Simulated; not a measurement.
**Fermi-contact shifts in LiZn2CrO4**

Wanted: contact shifts and dipolar anisotropies of 7Li, 17O and 67Zn in paramagnetic LiZn2CrO4 at 320 K.

Main program and level: unnamed code; DFT, PBEsol+U, plane-wave PAW, default files (PAW set soft_2), collinear spin, scalar-relativistic.

### Step 1. The structure

It takes space group I4/mmm (No. 139, tetragonal). The conventional cell has a = 4.175 Å, b = 4.175 Å, c = 8.874 Å, α = 90.00°, β = 90.00°, γ = 90.00°. Nearest to Zn lie 6 O at 2.10 to 2.22 Å. Cr has 6 O at 1.99 to 2.09 Å nearest. O has 1 Cr at 1.99 Å and 4 Zn at 2.10 Å and 1 Li at 2.44 Å nearest. Nearest to O lie 2 Cr at 2.09 Å and 2 Li at 2.09 Å and 2 Zn at 2.22 Å. Nearest to O lie 2 Li at 2.09 Å and 2 Cr at 2.09 Å and 2 Zn at 2.22 Å. Nearest to Li lie 6 O at 2.09 to 2.44 Å. Farther neighbours and most contacts between anions are not listed.

The cell is a computed entry of the Materials Project; it need not be the form that is stable at ambient conditions. The run's cell holds 16 atoms, a multiple of the primitive cell, so that one ion can be reversed against another. The atoms were relaxed beforehand at this level of theory at fixed cell, with all moments parallel.

### Step 2. Saturated spin state

With all Cr moments parallel, the spin density at each nucleus is that of the fully magnetised paramagnet. A Hubbard U holds the open shell closer to the ion than the plain functional does, which changes how much spin reaches the ligands.

The input, input.yaml:

```yaml
crystal:
  lattice:
    - [8.349124, 0.0, 0.0]
    - [0.0, 4.174562, 0.0]
    - [-2.087281, -2.087281, 4.43677]
  atoms:
    - { symbol: Zn, position: [0.1250043637, 0.7500085026, 0.5000170052] }
    - { symbol: Zn, position: [0.6250043637, 0.7500085026, 0.5000170052] }
    - { symbol: Zn, position: [0.3749956363, 0.2499914974, 0.4999829948] }
    - { symbol: Zn, position: [0.8749956363, 0.2499914974, 0.4999829948] }
    - { symbol: Cr, position: [0.25, 0.5, 0.0], spin: 3.0 }
    - { symbol: Cr, position: [0.75, 0.5, 0.0], spin: 3.0 }
    - { symbol: O, position: [0.3624087168, 0.7248166233, 0.4496332467] }
    - { symbol: O, position: [0.8624087168, 0.7248166233, 0.4496332467] }
    - { symbol: O, position: [0.0, 0.5, 0.0] }
    - { symbol: O, position: [0.5, 0.5, 0.0] }
    - { symbol: O, position: [0.1375912832, 0.2751833767, 0.5503667533] }
    - { symbol: O, position: [0.6375912832, 0.2751833767, 0.5503667533] }
    - { symbol: O, position: [0.25, 0.0, 0.0] }
    - { symbol: O, position: [0.75, 0.0, 0.0] }
    - { symbol: Li, position: [0.0, 0.0, 0.0] }
    - { symbol: Li, position: [0.5, 0.0, 0.0] }
magnetization:
  spin_polarized: true
kpoints:
  mp_grid: { grid: [3, 6, 6] }
scf:
  lower_state_search: "off"
  occupations: { method: fermi_dirac, width: 0.02 }
hamiltonian:
  xc: pbesol
  hubbard: [{ species: Cr, l: d, u_eff: 3.7 }]
output:
  efg:
    contact_densities: true
    quadrupole_moments_barn: { Zn: 0.122, Cr: -0.15, O: -0.02558, Li: -0.0401 }
  forces: false
  write_density: true
  write_potential: true
  elf: true
  volumetric_format: npy
```

The run is started by

```sh
dft run input.yaml --threads 4 --pin off --max-ram 8192MiB --backend cpu --events-out ev --progress --plain --runs-dir out
```

Numbers of over 12 decimals in the logs are rounded to 6 here.

Log:

```text
[a pick of lines, long numbers rounded; other set-up, energy and force rows are left out]
Functional definition: PBEsol
Crystal: 16 atoms, lattice volume = 154.639 Å³
Basis set: ecut = 420 eV, 3021 PW (Γ)
Symmetry: 8 space group operations
Magnetic group: BNS 71.533 (UNI 631), of the structure as read, at distance tolerance 5.4e-5 Å
k-points: 34 of 108
Functional: x = pbesol(κ = 0.804, μ = 0.123457), c = pbesol(β = 0.046)
SCF iter   1: F=—  HF=-24716.204257 eV  |F-HF|=—  |Δ(HF+E_count)|=         —  Δρ=6.25e-2 (↑6.25e-2 ↓5.49e-2)  dr2=7.28e0  dr2_m=1.39e0  M=6.000 μB ∫|m|=7.118 μB  β_m=0.30  ethr=3.10e-3  ⟨swp⟩=6.0  Hψ=20317  notcnv=0  defer=15
preconditioner: auto → Resta (q_TF=auto, 2.651 Å⁻¹)  ε∞=6.8  [insulator: Δε(μ)=0.046 eV  Ē_g=12.990 eV  σ=0.020 eV  W_gap=0.51  n_scr=54 (ndim 8)  ℏωp=31.3 eV  f_vac=0.000  D(μ)=1.81/eV (n_scr^D=6)  ε∞_Penn≈6.8]
SCF iter   2: F=—  HF=-24715.693547 eV  |F-HF|=—  |Δ(HF+E_count)|=   5.11e-1  Δρ=3.68e-2 (↑3.68e-2 ↓3.40e-2)  dr2=2.57e0  dr2_m=6.12e-1  M=6.000 μB ∫|m|=6.957 μB  β_m=0.30  ethr=3.10e-3  ⟨swp⟩=2.0  Hψ=10280  notcnv=0  defer=797
preconditioner: auto → Kerker (q_TF=auto, 2.651 Å⁻¹)  [metal: Δε(μ)=0.044 eV  Ē_g=12.695 eV  σ=0.020 eV  W_gap=0.40  n_scr=54 (ndim 8)  ℏωp=31.3 eV  f_vac=0.000  D(μ)=1.30/eV (n_scr^D=2)]
SCF iter   3: F=—  HF=-24715.888072 eV  |F-HF|=—  |Δ(HF+E_count)|=   1.95e-1  Δρ=1.90e-2 (↑1.90e-2 ↓1.77e-2)  dr2=5.30e-1  dr2_m=3.07e-1  M=6.000 μB ∫|m|=6.891 μB  β_m=0.30  ethr=1.98e-3  ⟨swp⟩=2.0  Hψ=9649  notcnv=0  defer=771
SCF iter   4: F=—  HF=-24716.223930 eV  |F-HF|=—  |Δ(HF+E_count)|=   3.36e-1  Δρ=1.40e-2 (↑1.40e-2 ↓1.32e-2)  dr2=4.16e-1  dr2_m=1.42e-1  M=6.000 μB ∫|m|=6.821 μB  β_m=0.65  ethr=4.08e-4  ⟨swp⟩=2.1  Hψ=6922  notcnv=0  defer=781
SCF iter   5: F=—  HF=-24716.628374 eV  |F-HF|=—  |Δ(HF+E_count)|=   4.04e-1  Δρ=4.60e-3 (↑4.42e-3 ↓4.60e-3)  dr2=7.05e-2  dr2_m=2.56e-3  M=6.000 μB ∫|m|=6.629 μB  β_m=0.59  ethr=3.20e-4  ⟨swp⟩=2.6  Hψ=10339  notcnv=0  defer=790
SCF iter   6: F=—  HF=-24716.603043 eV  |F-HF|=—  |Δ(HF+E_count)|=   2.53e-2  Δρ=2.03e-3 (↑1.91e-3 ↓2.03e-3)  dr2=2.25e-2  dr2_m=2.43e-3  M=6.000 μB ∫|m|=6.591 μB  β_m=0.79  ethr=5.42e-5  ⟨swp⟩=2.3  Hψ=10218  notcnv=0  defer=771
SCF iter   7: F=—  HF=-24716.601701 eV  |F-HF|=—  |Δ(HF+E_count)|=   1.34e-3  Δρ=1.12e-3 (↑1.12e-3 ↓7.09e-4)  dr2=7.80e-3  dr2_m=3.56e-4  M=6.000 μB ∫|m|=6.559 μB  β_m=0.80  ethr=1.73e-5  ⟨swp⟩=2.3  Hψ=8543  notcnv=0  defer=771
SCF iter   8: F=—  HF=-24716.600136 eV  |F-HF|=—  |Δ(HF+E_count)|=   1.56e-3  Δρ=5.68e-4 (↑5.68e-4 ↓5.36e-4)  dr2=2.48e-3  dr2_m=8.63e-6  M=6.000 μB ∫|m|=6.548 μB  β_m=0.78  ethr=6.00e-6  ⟨swp⟩=2.1  Hψ=8542  notcnv=0  defer=771
SCF iter   9: F=—  HF=-24716.599496 eV  |F-HF|=—  |Δ(HF+E_count)|=   6.40e-4  Δρ=2.48e-4 (↑2.48e-4 ↓2.04e-4)  dr2=5.40e-4  dr2_m=3.57e-6  M=6.000 μB ∫|m|=6.541 μB  β_m=0.89  ethr=1.91e-6  ⟨swp⟩=2.5  Hψ=8870  notcnv=0  defer=771
SCF iter  10: F=—  HF=-24716.599345 eV  |F-HF|=—  |Δ(HF+E_count)|=   1.51e-4  Δρ=9.02e-5 (↑9.02e-5 ↓8.76e-5)  dr2=9.34e-5  dr2_m=1.90e-6  M=6.000 μB ∫|m|=6.541 μB  β_m=0.94  ethr=4.15e-7  ⟨swp⟩=2.2  Hψ=8895  notcnv=0  defer=771
SCF iter  11: F=—  HF=-24716.599336 eV  |F-HF|=—  |Δ(HF+E_count)|=   8.62e-6  Δρ=7.60e-5 (↑7.60e-5 ↓7.00e-5)  dr2=2.27e-5  dr2_m=7.45e-7  M=6.000 μB ∫|m|=6.541 μB  β_m=0.87  ethr=7.19e-8  ⟨swp⟩=2.0  Hψ=8806  notcnv=0  defer=771
SCF iter  12: F=—  HF=-24716.599332 eV  |F-HF|=—  |Δ(HF+E_count)|=   4.30e-6  Δρ=3.94e-5 (↑3.94e-5 ↓1.74e-5)  dr2=4.97e-6  dr2_m=3.54e-7  M=6.000 μB ∫|m|=6.542 μB  β_m=0.93  ethr=1.75e-8  ⟨swp⟩=2.0  Hψ=8703  notcnv=0  defer=771
SCF iter  13: F=—  HF=-24716.599331 eV  |F-HF|=—  |Δ(HF+E_count)|=   9.14e-7  Δρ=7.48e-6 (↑7.48e-6 ↓4.04e-6)  dr2=1.42e-7  dr2_m=6.23e-9  M=6.000 μB ∫|m|=6.542 μB  β_m=0.94  ethr=3.83e-9  ⟨swp⟩=2.2  Hψ=7903  notcnv=0  defer=771
SCF iter  14: F=-24716.599331 eV  HF=-24716.599331 eV  |F-HF|=2.47e-8  |Δ(HF+E_count)|=   1.42e-8  Δρ=2.43e-6 (↑2.37e-6 ↓2.43e-6)  dr2=3.53e-8  dr2_m=1.54e-10  M=6.000 μB ∫|m|=6.542 μB  ethr=7.69e-11  ⟨swp⟩=9.7  Hψ=20319  notcnv=0
SCF 1 converged in 14 iterations: F = -24716.599331 eV  dr2 = 3.53e-8
SCF converged after 14 iterations
Magnetization: 6.0000 μB (68.0000 up, 62.0000 down)
Absolute magnetization: 6.5665 μB (∫|ρ↑−ρ↓|, with the PAW one-centre terms)
Per-site moments (μB) at R_I (Å): [(0.00626944, 0.865920), (0.00626944, 0.865920), (0.00626944, 0.865920), (0.00626944, 0.865920), (2.479857, 0.822904), (2.479857, 0.822904), (-0.010623, 0.822904), (-0.010623, 0.822904), (-0.019727, 0.861003), (-0.019727, 0.861003), (-0.010623, 0.822904), (-0.010623, 0.822904), (-0.019726, 0.861003), (-0.019726, 0.861003), (0.00106547, 0.861003), (0.00106547, 0.861003)]
Free energy (F): -24716.599331 eV
Fermi energy:    9.868085 eV
--- PAW observables at the nuclei: V_zz in 10²¹ V/m², potentials from the cell's mean, atoms counted from 1 ---
  atom   1  Zn V_zz =    +2.341477   η = 0.0003   by run symmetry: allowed   C_q = +6.9072 MHz
            electrostatic potential = -3945.900122 V   contact ρ = 166249.160523 e/Å³   contact ρ_s (e/Å³): all electrons +0.852434, valence +0.841880
  atom   2  Zn V_zz =    +2.341477   η = 0.0003   by run symmetry: allowed   C_q = +6.9072 MHz
            electrostatic potential = -3945.900122 V   contact ρ = 166249.160523 e/Å³   contact ρ_s (e/Å³): all electrons +0.852434, valence +0.841880
  atom   3  Zn V_zz =    +2.341477   η = 0.0003   by run symmetry: allowed   C_q = +6.9072 MHz
            electrostatic potential = -3945.900122 V   contact ρ = 166249.160523 e/Å³   contact ρ_s (e/Å³): all electrons +0.852434, valence +0.841880
  atom   4  Zn V_zz =    +2.341477   η = 0.0003   by run symmetry: allowed   C_q = +6.9072 MHz
            electrostatic potential = -3945.900122 V   contact ρ = 166249.160523 e/Å³   contact ρ_s (e/Å³): all electrons +0.852434, valence +0.841880
  atom   5  Cr V_zz =    -4.914011   η = 0.0003   by run symmetry: allowed   C_q = +17.8230 MHz
            electrostatic potential = -2857.866992 V   contact ρ = 76138.048496 e/Å³   contact ρ_s (e/Å³): all electrons -2.801113, valence +2.978116
  atom   6  Cr V_zz =    -4.914011   η = 0.0003   by run symmetry: allowed   C_q = +17.8230 MHz
            electrostatic potential = -2857.866992 V   contact ρ = 76138.048496 e/Å³   contact ρ_s (e/Å³): all electrons -2.801113, valence +2.978116
  atom   7  O  V_zz =    -1.040551   η = 0.0004   by run symmetry: allowed   C_q = +0.6436 MHz
            electrostatic potential = -624.623986 V   contact ρ = 2144.027375 e/Å³   contact ρ_s (e/Å³): all electrons +0.014497, valence -0.008605
  atom   8  O  V_zz =    -1.040551   η = 0.0004   by run symmetry: allowed   C_q = +0.6436 MHz
            electrostatic potential = -624.623986 V   contact ρ = 2144.027375 e/Å³   contact ρ_s (e/Å³): all electrons +0.014497, valence -0.008605
  atom   9  O  V_zz =    -6.875099   η = 0.6811   by run symmetry: allowed   C_q = +4.2524 MHz
            electrostatic potential = -625.075026 V   contact ρ = 2143.263605 e/Å³   contact ρ_s (e/Å³): all electrons -0.192141, valence -0.223917
  atom  10  O  V_zz =    -6.875099   η = 0.6811   by run symmetry: allowed   C_q = +4.2524 MHz
            electrostatic potential = -625.075026 V   contact ρ = 2143.263605 e/Å³   contact ρ_s (e/Å³): all electrons -0.192141, valence -0.223917
  atom  11  O  V_zz =    -1.040551   η = 0.0004   by run symmetry: allowed   C_q = +0.6436 MHz
            electrostatic potential = -624.623986 V   contact ρ = 2144.027375 e/Å³   contact ρ_s (e/Å³): all electrons +0.014497, valence -0.008605
  atom  12  O  V_zz =    -1.040551   η = 0.0004   by run symmetry: allowed   C_q = +0.6436 MHz
            electrostatic potential = -624.623986 V   contact ρ = 2144.027375 e/Å³   contact ρ_s (e/Å³): all electrons +0.014497, valence -0.008605
  atom  13  O  V_zz =    -6.875583   η = 0.6808   by run symmetry: allowed   C_q = +4.2527 MHz
            electrostatic potential = -625.074698 V   contact ρ = 2143.263287 e/Å³   contact ρ_s (e/Å³): all electrons -0.192138, valence -0.223912
  atom  14  O  V_zz =    -6.875583   η = 0.6808   by run symmetry: allowed   C_q = +4.2527 MHz
            electrostatic potential = -625.074698 V   contact ρ = 2143.263287 e/Å³   contact ρ_s (e/Å³): all electrons -0.192138, valence -0.223912
  atom  15  Li V_zz =    +0.252522   η = 0.0002   by run symmetry: allowed   C_q = -0.2448 MHz
            electrostatic potential = -173.274560 V   contact ρ = 92.972372 e/Å³   contact ρ_s (e/Å³): all electrons +0.021190, valence +0.021010
  atom  16  Li V_zz =    +0.252522   η = 0.0002   by run symmetry: allowed   C_q = -0.2448 MHz
            electrostatic potential = -173.274560 V   contact ρ = 92.972372 e/Å³   contact ρ_s (e/Å³): all electrons +0.021190, valence +0.021010
--- Band table (eV; the first three rows and the last of 68) ---
  k-point 0 ↑: bands = ["-63.3664", "-63.3662", "-34.8084", "-34.8041", "-34.8041", "-34.8039", "-34.7837", "-34.7836", "-33.7219", "-33.7211", "-9.3034", "-8.6315", "-8.3740", "-8.0066", "-7.6747", "-7.5701", "-7.4472", "-7.2674", "2.3820", "3.0076", "3.4136", "3.4505", "3.4839", "3.4840", "3.6106", "3.6838", "3.7038", "3.7038", "3.7225", "3.8243", "3.8271", "3.8534", "4.0275", "4.1639", "4.2463", "4.2944", "4.5005" [...]
  k-point 1 ↑: bands = ["-63.3664", "-63.3662", "-34.8084", "-34.8041", "-34.8041", "-34.8039", "-34.7837", "-34.7836", "-33.7218", "-33.7211", "-9.2260", "-8.6417", "-8.3581", "-8.0599", "-7.7090", "-7.5741", "-7.4498", "-7.2856", "2.3707", "2.9985", "3.4259", "3.4452", "3.5305", "3.5305", "3.5656", "3.5972", "3.6287", "3.7274", "3.7274", "3.7908", "3.8603", "3.9159", "4.0151", "4.2618", "4.2627", "4.5008", "4.5068" [...]
  k-point 2 ↑: bands = ["-63.3664", "-63.3662", "-34.8084", "-34.8041", "-34.8041", "-34.8039", "-34.7838", "-34.7836", "-33.7215", "-33.7211", "-9.0285", "-8.6417", "-8.3581", "-8.2180", "-7.7708", "-7.5741", "-7.4498", "-7.3215", "2.3707", "2.9985", "3.3901", "3.4258", "3.4452", "3.5656", "3.5972", "3.6409", "3.6409", "3.7710", "3.7710", "3.7908", "3.8739", "4.0151", "4.1931", "4.2627", "4.3661", "4.5010", "4.5010" [...]
  k-point 33 ↓: bands = ["-60.3131", "-60.3129", "-33.7189", "-33.7161", "-31.8169", "-31.8167", "-31.8154", "-31.8125", "-31.7818", "-31.7817", "-8.5518", "-8.4345", "-8.3255", "-8.2471", "-7.5384", "-7.5334", "-7.4884", "-7.4691", "2.1968", "2.4278", "2.6583", "2.8270", "3.1580", "3.2819", "3.3466", "3.3699", "3.5159", "3.6033", "3.6085", "3.7194", "3.7354", "3.8375", "4.2495", "4.2931", "4.3254", "4.3755", "4.4385 [...]
Occupation matrices written to <dir>
```

It took 19 s on 4 threads of Intel Xeon Platinum 8488C (Sapphire Rapids), shared host; peak memory 1.2 GiB.

The cell holds 6.00 μB on 2 Cr, so S = 1.50. The contact field is B = (2μ₀/3) μB ρ_s, 7.769 T for 1 e/Å³, and A_iso = γB/(2πS) sums over all ions. The valence part leaves out the polarisation of the shells that the files keep in the core (H has none; for Li and Na most or all inner electrons count as valence):

| site | atom | atoms in cell | links to Cr | field (T) | valence part (T) | A_iso (MHz) |
| --- | --- | --- | --- | --- | --- | --- |
| Li | 15 | 2 | 6 Cr through links of 90° (8) and 180° (2) | 0.165 | 0.163 | 1.82 |
| O(1) | 7 | 4 | bonded to 1 Cr at 1.99 Å | 0.113 | -0.0669 | -0.434 |
| O(2) | 9 | 4 | bonded to 2 Cr at 2.09 Å | -1.49 | -1.74 | 5.75 |
| Zn | 1 | 4 | 4 Cr through links of 90 to 96° (8) | 6.62 | 6.54 | 11.8 |

Spin density in the ab plane at fractional z = 0.000, with atoms of Cr and O and Li within 0.2 Å of it.

Ten even steps from '0' (-0.1 e/Å³) to '9' (3.9 e/Å³), each cell a mean:
```
00000000000000000000000
00000000000000000000000
00000000000000000000000
00001111000000001110000
00002662000000004741000
00002882000000004950000
00001331000000002320000
00000000000000000000000
00000000000000000000000
00000000000000000000000
00000000000000000000000
```
Columns run along a (8.3 Å), rows up along b (4.2 Å). Atoms in or near the plane, at fractional coordinates: Cr at (0.25, 0.50), Cr at (0.75, 0.50), O at (0.00, 0.50), O at (0.50, 0.50), O at (0.25, 0.00), O at (0.75, 0.00), Li at (0.00, 0.00), Li at (0.50, 0.00).

### Step 3. Spin flips

Above the ordering point the moments are not free: their couplings set the Weiss constant, which scales every shift. Reversing one ion measures these couplings, and shows at once how much of each shift that ion sends.

input.yaml: that of step 2 with these lines changed.

```diff
@@ -10,4 +10,4 @@
     - { symbol: Zn, position: [0.8749956363, 0.2499914974, 0.4999829948] }
-    - { symbol: Cr, position: [0.25, 0.5, 0.0], spin: 3.0 }
-    - { symbol: Cr, position: [0.75, 0.5, 0.0], spin: 3.0 }
+    - { symbol: Cr, position: [0.25, 0.5, 0.0], spin: -2.5 }
+    - { symbol: Cr, position: [0.75, 0.5, 0.0], spin: 2.5 }
     - { symbol: O, position: [0.3624087168, 0.7248166233, 0.4496332467] }
@@ -37,5 +37 @@
   forces: false
-  write_density: true
-  write_potential: true
-  elf: true
-  volumetric_format: npy
```

Log:

```text
[a pick of lines, long numbers rounded; other set-up, energy and force rows are left out]
[...]
atom   1  Zn V_zz =    +2.352867   η = 0.0066   by run symmetry: allowed   C_q = +6.9408 MHz
[...]
atom   2  Zn V_zz =    +2.352867   η = 0.0066   by run symmetry: allowed   C_q = +6.9408 MHz
[...]
atom   3  Zn V_zz =    +2.352867   η = 0.0066   by run symmetry: allowed   C_q = +6.9408 MHz
[...]
atom   4  Zn V_zz =    +2.352867   η = 0.0066   by run symmetry: allowed   C_q = +6.9408 MHz
[...]
atom   5  Cr V_zz =    -4.875484   η = 0.0166   by run symmetry: allowed   C_q = +17.6833 MHz
[...]
atom   6  Cr V_zz =    -4.875484   η = 0.0166   by run symmetry: allowed   C_q = +17.6833 MHz
[...]
atom   7  O  V_zz =    -1.040992   η = 0.0334   by run symmetry: allowed   C_q = +0.6439 MHz
[...]
atom   8  O  V_zz =    -1.040992   η = 0.0334   by run symmetry: allowed   C_q = +0.6439 MHz
[...]
atom   9  O  V_zz =    -6.852731   η = 0.7018   by run symmetry: allowed   C_q = +4.2386 MHz
[...]
atom  10  O  V_zz =    -6.852731   η = 0.7018   by run symmetry: allowed   C_q = +4.2386 MHz
[...]
atom  11  O  V_zz =    -1.040992   η = 0.0334   by run symmetry: allowed   C_q = +0.6439 MHz
[...]
atom  12  O  V_zz =    -1.040992   η = 0.0334   by run symmetry: allowed   C_q = +0.6439 MHz
[...]
atom  13  O  V_zz =    -6.920594   η = 0.6732   by run symmetry: allowed   C_q = +4.2805 MHz
[...]
atom  14  O  V_zz =    -6.920594   η = 0.6732   by run symmetry: allowed   C_q = +4.2805 MHz
[...]
atom  15  Li V_zz =    +0.252270   η = 0.0170   by run symmetry: allowed   C_q = -0.2446 MHz
[...]
atom  16  Li V_zz =    +0.252270   η = 0.0170   by run symmetry: allowed   C_q = -0.2446 MHz
[...]
Occupation matrices written to <dir>
```

The job ended after 13 s (4 threads; peak memory 1.2 GiB).

The parallel state has -24716.5993 eV at zero smearing. Each flip reverses one ion with all its periodic images. It gives an energy and, by half the change of the contact field, the share of that set of ions in each shift at 320 K (ppm; atoms of one site can get unlike shares):

| atom reversed | energy (eV) | change (meV) | Li | O(1) | O(2) | Zn |
| --- | --- | --- | --- | --- | --- | --- |
| Cr5 | -24716.6462 | -46.9 | 288 | -546 / 940 | -5520 / -2610 / 296 | 6050 / 17100 |

In mean-field theory Θ = ΔE (S + 1) / (6 S k_B): Θ = -151 K. Couplings between an ion and its own images are missing, and in this cell images lie no farther than 1.2 times the shortest distance between magnetic ions, so couplings that may matter are lost and this Θ is not relied on. Θ = 0 is used for the shifts.

(Continued in part 2 of 2.)

[Logs are printed without paths, hosts, clocks, repeated set-up lines and the standing remarks that a program may print on its own settings, such as how far it seeks lower states.]

[Hosts, paths, dates, database ids (printed as entryN), source tags and the programs' standing remarks are cut or masked in the printed files.]
